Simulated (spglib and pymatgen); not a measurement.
Space group C2/m (No. 12); a = 13.010 Å, b = 3.535 Å, c = 9.400 Å, α = γ = 90.00°, β = 103.85°

```json
[
 {"atom": "Mn", "site": "4i", "symmetry": "m", "x": "0.2172", "y": "0.0000", "z": "0.1659"},
 {"atom": "Mn", "site": "4i", "symmetry": "m", "x": "0.3431", "y": "0.0000", "z": "0.5498"},
 {"atom": "Mn", "site": "4i", "symmetry": "m", "x": "0.4322", "y": "0.0000", "z": "0.2876"},
 {"atom": "Mn", "site": "2c", "symmetry": "2/m", "x": "0.5000", "y": "0.5000", "z": "0.5000"},
 {"atom": "Mn", "site": "2a", "symmetry": "2/m", "x": "0.0000", "y": "0.0000", "z": "0.0000"},
 {"atom": "As", "site": "4i", "symmetry": "m", "x": "0.0625", "y": "0.0000", "z": "0.2733"},
 {"atom": "As", "site": "4i", "symmetry": "m", "x": "0.1865", "y": "0.0000", "z": "0.6534"},
 {"atom": "As", "site": "4i", "symmetry": "m", "x": "0.3617", "y": "0.0000", "z": "0.0208"}
]
```

Problem. List the strongest reflections for Co Kα radiation (λ = 1.79026 Å).

Solution. Simulated powder pattern, Co Kα, λ = 1.79026 Å (kinematic, ideal powder, no thermal factors, no anomalous dispersion; the 30 strongest lines at most, above 1 %, up to 2θ = 90°):

```json
[
 {"2θ (°)": "33.30", "d (Å)": "3.124", "I/Imax (%)": "12", "hkl": "(111)"},
 {"2θ (°)": "34.22", "d (Å)": "3.042", "I/Imax (%)": "22", "hkl": "(003)"},
 {"2θ (°)": "35.36", "d (Å)": "2.948", "I/Imax (%)": "22", "hkl": "(-4 0 2)"},
 {"2θ (°)": "37.05", "d (Å)": "2.817", "I/Imax (%)": "15", "hkl": "(-1 1 2)"},
 {"2θ (°)": "38.55", "d (Å)": "2.712", "I/Imax (%)": "43", "hkl": "(-3 1 1)"},
 {"2θ (°)": "38.61", "d (Å)": "2.707", "I/Imax (%)": "15", "hkl": "(310)"},
 {"2θ (°)": "39.52", "d (Å)": "2.648", "I/Imax (%)": "71", "hkl": "(112)"},
 {"2θ (°)": "41.76", "d (Å)": "2.512", "I/Imax (%)": "12", "hkl": "(-4 0 3)"},
 {"2θ (°)": "41.90", "d (Å)": "2.504", "I/Imax (%)": "15", "hkl": "(-3 1 2)"},
 {"2θ (°)": "42.08", "d (Å)": "2.493", "I/Imax (%)": "8.0", "hkl": "(311)"},
 {"2θ (°)": "44.89", "d (Å)": "2.345", "I/Imax (%)": "11", "hkl": "(-1 1 3)"},
 {"2θ (°)": "46.20", "d (Å)": "2.282", "I/Imax (%)": "14", "hkl": "(004)"},
 {"2θ (°)": "48.08", "d (Å)": "2.197", "I/Imax (%)": "10", "hkl": "(-3 1 3)"},
 {"2θ (°)": "48.36", "d (Å)": "2.185", "I/Imax (%)": "87", "hkl": "(312)"},
 {"2θ (°)": "50.11", "d (Å)": "2.114", "I/Imax (%)": "55", "hkl": "(-6 0 2)"},
 {"2θ (°)": "50.60", "d (Å)": "2.094", "I/Imax (%)": "35", "hkl": "(-5 1 1)"},
 {"2θ (°)": "51.63", "d (Å)": "2.055", "I/Imax (%)": "31", "hkl": "(510)"},
 {"2θ (°)": "53.22", "d (Å)": "1.998", "I/Imax (%)": "40", "hkl": "(204)"},
 {"2θ (°)": "55.38", "d (Å)": "1.926", "I/Imax (%)": "17", "hkl": "(511)"},
 {"2θ (°)": "56.40", "d (Å)": "1.894", "I/Imax (%)": "100", "hkl": "(-3 1 4)"},
 {"2θ (°)": "60.86", "d (Å)": "1.767", "I/Imax (%)": "55", "hkl": "(020)"},
 {"2θ (°)": "61.50", "d (Å)": "1.751", "I/Imax (%)": "8.1", "hkl": "(512)"},
 {"2θ (°)": "64.85", "d (Å)": "1.669", "I/Imax (%)": "7.0", "hkl": "(404)"},
 {"2θ (°)": "66.41", "d (Å)": "1.635", "I/Imax (%)": "7.9", "hkl": "(-3 1 5)"},
 {"2θ (°)": "67.69", "d (Å)": "1.607", "I/Imax (%)": "11", "hkl": "(710)"},
 {"2θ (°)": "69.65", "d (Å)": "1.567", "I/Imax (%)": "6.9", "hkl": "(513)"},
 {"2θ (°)": "69.69", "d (Å)": "1.567", "I/Imax (%)": "8.6", "hkl": "(-2 0 6)"},
 {"2θ (°)": "79.99", "d (Å)": "1.393", "I/Imax (%)": "15", "hkl": "(802)"},
 {"2θ (°)": "82.63", "d (Å)": "1.356", "I/Imax (%)": "25", "hkl": "(-6 2 2)"},
 {"2θ (°)": "85.08", "d (Å)": "1.324", "I/Imax (%)": "20", "hkl": "(224)"}
]
```

Structure: Materials Project mp-9305, relaxed with DFT. (spglib and pymatgen; tolerance 0.01 Å.)
